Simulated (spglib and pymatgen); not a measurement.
CsCrClO₃: orthorhombic, a = 10.2220 Å, b = 6.1975 Å, c = 9.0123 Å, α = 90.00°, β = 90.00°, γ = 90.00°.

Compute d for (313) and (-1 1 0) and their interplanar angle.

d(313) = 2.118 Å, d(-1 1 0) = 5.300 Å, angle between normals 91.7°; both lie in the zone [-3 -3 4].

Compute d for (3 3 -2) and (110) and their interplanar angle.

d(3 3 -2) = 1.645 Å, d(110) = 5.300 Å, angle between normals 21.4°; both lie in the zone [1 -1 0].

Compute d for (013) and (1 -1 2) and their interplanar angle.

d(013) = 2.703 Å, d(1 -1 2) = 3.433 Å, angle between normals 63.6°; both lie in the zone [5 3 -1].

Structure: Materials Project mp-560270, relaxed with DFT. By spglib and pymatgen, symprec 0.01 Å.
